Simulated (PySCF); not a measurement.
Gas-phase reaction: 6 BClF + F2 → 4 BF2 + 2 BCl3

Computed with PySCF and rigid-rotor harmonic-oscillator thermochemistry at 1 bar. 'Table' is the NASA 1993 thermochemical table (part measured, part estimated). After a fit of one offset per element over all species, the range-separated, M06-2X, PBE0/def2-QZVP and CCSD(T)/def2-TZVPP enthalpies, where run, lie to one side of the table for BClF (+50 kJ/mol), BF2 (+92 kJ/mol): a fault of the table's entry, another state or a shared error of the levels is possible; this was not checked at source. † marks an energy on the PBE0/def2-TZVP geometry and frequencies. MP2 and CCSD(T) freeze the core. Open shells (unrestricted): BClF (multiplicity 2), BF2 (multiplicity 2); the rest are closed-shell singlets. MP2 isn't extrapolated to the basis-set limit. CCSD(T) isn't extrapolated to the basis-set limit. The table's entry may be an old estimate for BClF, BF2 (not checked at source).

```csv
level,"ΔH°(298 K), kJ"
table,-1283.0
CCSD(T)/def2-SVP†,-1229.7
CCSD(T)/def2-TZVPP†,-1229.0
MP2/def2-SVP†,___
MP2/def2-TZVPP†,-1288.2
PBE0/def2-SVP†,___
LDA/def2-TZVP†,___
```

Complete the blanks.


- MP2/def2-SVP†, ΔH°(298 K), kJ: -1284.3
- PBE0/def2-SVP†, ΔH°(298 K), kJ: -1223.2
- LDA/def2-TZVP†, ΔH°(298 K), kJ: -1264.3
